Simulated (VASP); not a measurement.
**Lattice of GaPPt5 across functionals and dispersion corrections**

Wanted: equilibrium cells of GaPPt5 at many levels, with their cost. The levels: LDA, PBEsol, r2SCAN, r2SCAN + rVV10, vdW-DF-cx, PBEsol + D3(BJ) and AM05. The start is a computed cell from the Materials Project.

Main program and level: VASP 6.6.1; LDA; plane waves and PAW (Ga_d, P, Pt), in the first sound run; inputs show where later runs differ.

## 1. The starting structure

Before any relaxation, the start is as follows. Symmetry: P4/mmm, No. 123, tetragonal system. Conventional cell: a = 3.918 Å, b = 3.918 Å, c = 6.885 Å, α = 90.00°, β = 90.00°, γ = 90.00°. Nearest to Ga lie 12 Pt at 2.77 to 2.80 Å. P has 8 Pt at 2.43 Å nearest. Nearest to Pt lie 2 P at 2.43 Å and 6 Pt at 2.77 to 2.80 Å and 2 Ga at 2.80 Å. Pt has 4 Ga at 2.77 Å and 8 Pt at 2.80 Å nearest. Farther neighbours are not listed.

Coordinates:

```cif
data_structure
_symmetry_space_group_name_H-M 'P4/mmm'
_symmetry_Int_Tables_number 123
_cell_length_a 3.9176
_cell_length_b 3.9176
_cell_length_c 6.8846
_cell_angle_alpha 90.000
_cell_angle_beta 90.000
_cell_angle_gamma 90.000
_cell_volume 105.66
loop_
_atom_site_label
_atom_site_type_symbol
_atom_site_symmetry_multiplicity
_atom_site_Wyckoff_symbol
_atom_site_fract_x
_atom_site_fract_y
_atom_site_fract_z
_atom_site_occupancy
Ga1 Ga 1 c 0.50000 0.50000 0.00000 1
P1 P 1 b 0.00000 0.00000 0.50000 1
Pt1 Pt 4 i 0.00000 0.50000 0.28992 1
Pt2 Pt 1 a 0.00000 0.00000 0.00000 1
```

## 2. Relaxation with LDA

Properties are meant for the cell that this level of theory prefers, so cell and atoms are relaxed first (ISIF = 3) until forces and stress are small; EDIFFG sets the threshold. LDA, the lowest rung, knows the local density alone.

Input file INCAR:

```
SYSTEM = GaPPt5
PREC = Accurate
ENCUT = 520
EDIFF = 1E-06
NELM = 100
ISMEAR = -1
SIGMA = 0.05
LREAL = .FALSE.
ALGO = Normal
GGA = CA
NBANDS = 42
LASPH = .TRUE.
LORBIT = 11
LWAVE = .FALSE.
LCHARG = .FALSE.
KPAR = 8
IBRION = 2
NSW = 60
ISIF = 3
EDIFFG = -0.01
```

Input file POSCAR:

```
GaPPt5
1.0
    3.9176303600      0.0000000000      0.0000000000
    0.0000000000      3.9176303600      0.0000000000
    0.0000000000      0.0000000000      6.8845979100
Ga P Pt
1 1 5
Direct
    0.5000000000      0.5000000000      0.0000000000
    0.0000000000      0.0000000000      0.5000000000
    0.0000000000      0.5000000000      0.2899181300
    0.0000000000      0.5000000000      0.7100818700
    0.5000000000      0.0000000000      0.2899181300
    0.5000000000      0.0000000000      0.7100818700
    0.0000000000      0.0000000000      0.0000000000
```

Input file KPOINTS:

```
Automatic mesh
0
Gamma
6 6 4
0 0 0
```

The projector-augmented-wave data sets are Ga_d, P and Pt (PBE family, release 64).

The run is started by

```console
$ mpirun -np 8 vasp_std
```

Log:

```text
[banner, memory and clock lines left out]
running    8 mpi-ranks, on    1 nodes
 distrk:  each k-point on    1 cores,    8 groups
 distr:  one band on    1 cores,    1 groups

 POSCAR found type information on POSCAR GaP Pt
 POSCAR found :  3 types and       7 ions
|                                                                             |
|           W    W    AA    RRRRR   N    N  II  N    N   GGGG   !!!           |
|           W    W   A  A   R    R  NN   N  II  NN   N  G    G  !!!           |
|           W    W  A    A  R    R  N N  N  II  N N  N  G       !!!           |
|           W WW W  AAAAAA  RRRRR   N  N N  II  N  N N  G  GGG   !            |
|           WW  WW  A    A  R   R   N   NN  II  N   NN  G    G                |
|           W    W  A    A  R    R  N    N  II  N    N   GGGG   !!!           |
|                                                                             |
|     For optimal performance we recommend to set                             |
|       NCORE = 2 up to number-of-cores-per-socket                            |
|     NCORE specifies how many cores store one orbital (NPAR=cpu/NCORE).      |
|     This setting can greatly improve the performance of VASP for DFT.       |
|     The default, NCORE=1 might be grossly inefficient on modern             |
|     multi-core architectures or massively parallel machines. Do your        |
|     Unfortunately you need to use the default for GW and RPA                |
|     calculations (for HF NCORE is supported but not extensively tested      |
|     yet).                                                                   |
|                                                                             |

|                                                                             |
|               ----> ADVICE to this user running VASP <----                  |
|                                                                             |
|     You enforced a specific xc type in the INCAR file but a different       |
|     [... a line on the potential file left out ...]
|     I HOPE YOU KNOW WHAT YOU ARE DOING!                                     |
|                                                                             |

 LDA part: xc-table for (Slater(with rela. corr.)+CA(PZ))
 , standard interpolation
 POSCAR, INCAR and KPOINTS ok, starting setup
 FFT: planning ... GRIDC
 FFT: planning ... GRID_SOFT
 FFT: planning ... GRID
 WAVECAR not read
 entering main loop
       N       E                     dE             d eps       ncg     rms          rms(c)
DAV:   1     0.619184451016E+03    0.61918E+03   -0.31888E+04  2824   0.206E+03
DAV:   2     0.227220366019E+02   -0.59646E+03   -0.56603E+03  2808   0.557E+02
DAV:   3    -0.498865853661E+02   -0.72609E+02   -0.68886E+02  2890   0.140E+02
DAV:   4    -0.533535670833E+02   -0.34670E+01   -0.34154E+01  2906   0.326E+01
DAV:   5    -0.534533889200E+02   -0.99822E-01   -0.99598E-01  3318   0.520E+00    0.292E+01
DAV:   6    -0.508838377962E+02    0.25696E+01   -0.92618E+00  2788   0.168E+01    0.134E+01
DAV:   7    -0.507268367670E+02    0.15700E+00   -0.10947E+00  3252   0.891E+00    0.614E+00
DAV:   8    -0.506460851082E+02    0.80752E-01   -0.66958E-01  2780   0.658E+00    0.274E+00
DAV:   9    -0.506116987147E+02    0.34386E-01   -0.12443E-01  2800   0.259E+00    0.368E-01
DAV:  10    -0.506109166251E+02    0.78209E-03   -0.87191E-03  3348   0.657E-01    0.189E-01
DAV:  11    -0.506108517915E+02    0.64834E-04   -0.11488E-03  2846   0.212E-01    0.658E-02
DAV:  12    -0.506108338513E+02    0.17940E-04   -0.14633E-04  2912   0.991E-02    0.269E-02
DAV:  13    -0.506108322331E+02    0.16183E-05   -0.97534E-06  3118   0.252E-02    0.517E-03
DAV:  14    -0.506108320379E+02    0.19513E-06   -0.95718E-07  1552   0.507E-03
   1 F= -.50610832E+02 E0= -.50604870E+02  d E =-.506108E+02
 curvature:   0.00 expect dE= 0.000E+00 dE for cont linesearch  0.000E+00
 trial: gam= 0.00000 g(F)=  0.917E-04 g(S)=  0.374E+00 ort = 0.000E+00 (trialstep = 0.100E+01)
 search vector abs. value=  0.375E+00
 bond charge predicted
       N       E                     dE             d eps       ncg     rms          rms(c)
DAV:   1    -0.552813641207E+02   -0.46705E+01   -0.94203E+01  2754   0.690E+01    0.190E+01
DAV:   2    -0.507295445390E+02    0.45518E+01   -0.12596E+01  2926   0.272E+01    0.445E+00
DAV:   3    -0.503990076997E+02    0.33054E+00   -0.94556E-01  3530   0.722E+00    0.223E+00
DAV:   4    -0.503400235280E+02    0.58984E-01   -0.15890E-01  3454   0.299E+00    0.103E+00
DAV:   5    -0.503250129736E+02    0.15011E-01   -0.39266E-02  3386   0.151E+00    0.470E-01
DAV:   6    -0.503232505956E+02    0.17624E-02   -0.50902E-03  3028   0.593E-01    0.227E-01
DAV:   7    -0.503231168991E+02    0.13370E-03   -0.14747E-03  3286   0.228E-01    0.489E-02
DAV:   8    -0.503230721950E+02    0.44704E-04   -0.10823E-04  2858   0.693E-02    0.165E-02
DAV:   9    -0.503230719122E+02    0.28279E-06   -0.88051E-06  3388   0.162E-02
   2 F= -.50323072E+02 E0= -.50318013E+02  d E =0.287760E+00
[...]
3 F= -.50668837E+02 E0= -.50663110E+02  d E =-.580049E-01
[...]
4 F= -.50668868E+02 E0= -.50663147E+02  d E =-.580362E-01
 curvature:  -0.13 expect dE=-0.367E-04 dE for cont linesearch -0.232E-06
 ZBRENT: accuracy reached
 trial: gam= 0.00294 g(F)=  0.166E-03 g(S)=  0.117E-03 ort =-0.819E-03 (trialstep = 0.861E+00)
 search vector abs. value=  0.282E-03
 bond charge predicted
       N       E                     dE             d eps       ncg     rms          rms(c)
DAV:   1    -0.506691757320E+02   -0.30712E-03   -0.45078E-02  2522   0.897E-01    0.884E-02
DAV:   2    -0.506690780841E+02    0.97648E-04   -0.99148E-04  3614   0.177E-01    0.471E-02
DAV:   3    -0.506690238132E+02    0.54271E-04   -0.84893E-05  2990   0.576E-02    0.200E-02
DAV:   4    -0.506690149822E+02    0.88311E-05   -0.32106E-05  3256   0.397E-02    0.126E-02
DAV:   5    -0.506690136121E+02    0.13701E-05   -0.51984E-06  2558   0.172E-02    0.471E-03
DAV:   6    -0.506690134733E+02    0.13875E-06   -0.57119E-07  1332   0.472E-03
   5 F= -.50669013E+02 E0= -.50663305E+02  d E =-.145238E-03
 trial-energy change:   -0.000145  1 .order   -0.000147   -0.000242   -0.000053
 step:   1.1023(harm=  1.1023)  dis= 0.00156  next Energy=   -50.669023 (dE=-0.155E-03)
 reached required accuracy - stopping structural energy minimisation
```

Run time: 43 s. Hardware: 8 MPI ranks of Intel Xeon 6975P-C (Granite Rapids), shared host; peak memory 2.3 GiB; 4.5 min of CPU time.

Lines that name or quote the potential files are left out of all logs, and their timing lines are given in words.

Parts of OUTCAR (step 2):

```text
ion  position               nearest neighbor table
   1  0.500  0.500  0.000-   7 2.77   7 2.77   7 2.77   7 2.77   3 2.80   5 2.80   6 2.80   4 2.80
                             3 2.80   4 2.80   5 2.80   6 2.80
   2  0.000  0.000  0.500-   3 2.43   4 2.43   5 2.43   6 2.43   3 2.43   4 2.43   5 2.43   6 2.43

  LATTYP: Found a simple tetragonal cell.
 ALAT       =     3.9176303600
 C/A-ratio  =     1.7573372874

 Subroutine GETGRP returns: Found 16 space group operations
 (whereof 16 operations were pure point group operations)

The static configuration has the point symmetry D_4h.

 Found     30 irreducible k-points:

   k-points           NKPTS =     30   k-points in BZ     NKDIM =     30   number of bands    NBANDS=     42

   dimension x,y,z NGX =    30 NGY =   30 NGZ =   54
   dimension x,y,z NGXF=    60 NGYF=   60 NGZF=  108

   ENCUT  =  520.0 eV  38.22 Ry    6.18 a.u.   7.28  7.28 12.80*2*pi/ulx,y,z

   NELECT =      68.0000    total number of electrons

 k-points in reciprocal lattice and weights: Automatic mesh
   0.00000000  0.00000000  0.00000000       0.007
   0.16666667  0.00000000  0.00000000       0.028
   0.33333333  0.00000000  0.00000000       0.028
   0.50000000  0.00000000  0.00000000       0.014
   0.16666667  0.16666667  0.00000000       0.028
   0.33333333  0.16666667  0.00000000       0.056
   0.50000000  0.16666667  0.00000000       0.028
   0.33333333  0.33333333  0.00000000       0.028
   0.50000000  0.33333333  0.00000000       0.028
[...]
0.50000000  0.33333333  0.50000000       0.028
   0.50000000  0.50000000  0.50000000       0.007

 average (electrostatic) potential at core
       1 -59.2887       2 -79.2031       3 -63.3655       4 -63.3655       5 -63.3655
       6 -63.3655       7 -62.9668

 E-fermi :  11.0008

 k-point     1 :       0.0000    0.0000    0.0000
  band No.  band energies     occupation
    ...
     30       9.4856      2.00000
     31       9.6345      2.00000
     32       9.8310      2.00000
     33       9.8310      2.00000
     34      11.0391      0.63448
     35      11.0835      0.32106
     36      12.5147      0.00000
     37      12.5574      0.00000
     38      15.1272      0.00000
     39      15.1272      0.00000
    ...

 k-point     2 :       0.1667    0.0000    0.0000
  band No.  band energies     occupation
    ...
     30       9.1869      2.00000
     31       9.2988      2.00000
     32       9.4296      2.00000
     33       9.7332      2.00000
     34      10.5499      1.99976
     35      11.6607      0.00000
     36      12.2241      0.00000
     37      13.3641      0.00000
     38      14.1141      0.00000
     39      14.4613      0.00000
    ...

 k-point     3 :       0.3333    0.0000    0.0000
  band No.  band energies     occupation
    ...
     30       8.7046      2.00000
     31       8.9438      2.00000
     32       9.2568      2.00000
     33       9.4882      2.00000
     34      10.1026      2.00000
     35      11.5067      0.00008
     36      12.0378      0.00000
     37      12.5856      0.00000
     38      14.0046      0.00000
     39      14.8224      0.00000
    ...

  Total       -0.0087943     -0.0087943      0.0041275      0.0000000     -0.0000000      0.0000000
  in kB       -0.1369716     -0.1369716      0.0642867      0.0000000     -0.0000000      0.0000000
  external PRESSURE =      -0.0698855 kB  Pullay stress =       0.0000000 kB

  energy-cutoff  :      520.00
  volume of cell :      102.87
      direct lattice vectors                 reciprocal lattice vectors
     3.880731910 -0.000000000 -0.000000000     0.257683350 -0.000000000  0.000000000
    -0.000000000  3.880731910  0.000000000     0.000000000  0.257683350 -0.000000000
    -0.000000000  0.000000000  6.830513501     0.000000000 -0.000000000  0.146401877

 POSITION                                       TOTAL-FORCE (eV/Angst)
 -----------------------------------------------------------------------------------
      1.94037      1.94037     -0.00000         0.000000     -0.000000      0.000000
      3.88073      3.88073      3.41526         0.000000     -0.000000      0.000000
     -0.00000      1.94037      1.97877         0.000000     -0.000000     -0.009204
     -0.00000      1.94037      4.85174        -0.000000      0.000000      0.009204
      1.94037      0.00000      1.97877         0.000000     -0.000000     -0.009204
      1.94037      0.00000      4.85174        -0.000000      0.000000      0.009204
      3.88073      3.88073     -0.00000         0.000000     -0.000000      0.000000
 -----------------------------------------------------------------------------------
    total drift:                                0.000000      0.000000     -0.000000

  FREE ENERGIE OF THE ION-ELECTRON SYSTEM (eV)
  ---------------------------------------------------
  free  energy   TOTEN  =       -50.6690134733 eV

  energy  without entropy=      -50.6575964128  energy(sigma->0) =      -50.66330494

 reached required accuracy - stopping structural energy minimisation

 total charge
# of ion       s       p       d       tot
------------------------------------------
    1        0.805   0.690  10.065  11.559
    2        0.962   1.391   0.000   2.353
    3        0.640   0.653   8.205   9.498
    4        0.640   0.653   8.205   9.498
    5        0.640   0.653   8.205   9.498
    6        0.640   0.653   8.205   9.498
    7        0.623   0.583   8.214   9.420
--------------------------------------------------
tot          4.950   5.276  51.098  61.324

[... 3 further parts left out ...]
```

CONTCAR:

```
GaPPt5
   1.00000000000000
     3.8807319095301800   -0.0000000000000000   -0.0000000000000000
    -0.0000000000000000    3.8807319095301800    0.0000000000000000
    -0.0000000000000000    0.0000000000000000    6.8305135005620299
  Ga              P               Pt
     1     1     5
Direct
     0.5000000000000000    0.5000000000000000    0.0000000000000000
     1.0000000000000000    1.0000000000000000    0.5000000000000000
     0.0000000000000000    0.5000000000000000    0.2896959113382614
     0.0000000000000000    0.5000000000000000    0.7103040886617384
     0.5000000000000000    0.0000000000000000    0.2896959113382614
     0.5000000000000000    0.0000000000000000    0.7103040886617384
     1.0000000000000000    1.0000000000000000    0.0000000000000000
```

The k-mesh is coarse for a metal. The PAW data sets were made with PBE, though LDA sets exist; this is a small mismatch. The run keeps the 16 symmetry operations of its start, so it cannot find a distortion of lower symmetry.

Step by step:

```csv
step,energy less that of the first step (eV),largest force (eV/Å),pressure (GPa),volume (Å³)
1,0.0000,0.0218,-6.45,105.66
2,0.2878,0.0284,18.99,96.64
3,-0.0580,0.0292,-0.16,102.93
4,-0.0580,0.0293,0.02,102.87
5,-0.0582,0.0092,-0.01,102.87
```

```csv
"conventional cell, symmetrised",before,after,change
a (Å),3.918,3.881,-0.9 %
b (Å),3.918,3.881,-0.9 %
c (Å),6.885,6.831,-0.8 %
volume (Å³/atom),15.09,14.70,-2.6 %
```

The relaxed structure:

```
Ga P Pt
1.0
     3.88073    0.00000    0.00000
     0.00000    3.88073    0.00000
     0.00000    0.00000    6.83051
Ga P Pt
1 1 5
Direct
  0.50000 0.50000 0.00000
  0.00000 0.00000 0.50000
  0.00000 0.50000 0.28970
  0.00000 0.50000 0.71030
  0.50000 0.00000 0.28970
  0.50000 0.00000 0.71030
  0.00000 0.00000 0.00000
```

Numbers from this step:

```yaml
electrons: 68
bands: 42
irreducible_k_points: 30
symmetry_operations: 16
free_energy_toten: -50.6690 eV
energy_at_zero_smearing: -50.6633 eV
fermi_energy: 11.00 eV
pressure: -0.006989 GPa
metallic: yes
scf_cycles_over_all_ionic_steps: 44
```

It ends with a largest force of 0.009 eV/Å and a pressure of -0.01 GPa. The conventional cell has a = 3.881 and c = 6.831 Å.

(Continued in part 2 of 3.)

[Lines on the potential files, build, host, timing and source positions are cut from VASP's logs without a mark.]

[Logs are printed without paths, hosts, clocks, repeated set-up lines and the standing remarks that a program may print on its own settings, such as how far it seeks lower states.]

[Hosts, paths, dates, database ids (printed as entryN), source tags and the programs' standing remarks are cut or masked in the printed files.]

[A measured line is paired with the nearest computed mode of its activity, which favours agreement.]

[In band tables of VASP the shares of atoms and orbitals are scaled to a sum of 1 inside the atoms' spheres.]
